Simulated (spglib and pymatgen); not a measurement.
DyCoNi: a form to analyse

```
DyCoNi
1.0
   -2.41188     2.54128     3.67394
    2.41188    -2.54128     3.67394
    2.41188     2.54128    -3.67394
Dy Co Ni
2 2 2
Direct
  0.87094   0.62094   0.25000
  0.12906   0.37906   0.75000
  0.50000   0.50000   0.50000
  0.50000   0.00000   0.00000
  0.50000   0.00000   0.50000
  0.00000   0.00000   0.00000
```

Q: What is the symmetry of this crystal? Give space group, standard cell and sites.

A: Orthorhombic, point group mmm, Pearson symbol oI12; the primitive cell holds 6 atoms. Sites, in one of the equivalent choices of origin:

Space group Imma (No. 74); a = 4.824 Å, b = 5.083 Å, c = 7.348 Å, α = β = γ = 90.00°

| atom | site | symmetry | x | y | z |
|---|---|---|---|---|---|
| Dy | 4e | mm2 | 0.0000 | 0.2500 | 0.3791 |
| Co | 4d | .2/m. | 0.2500 | 0.2500 | 0.7500 |
| Ni | 4a | 2/m.. | 0.0000 | 0.0000 | 0.0000 |

Structure: Materials Project mp-1225312, relaxed with DFT. (spglib and pymatgen; tolerance 0.01 Å.)
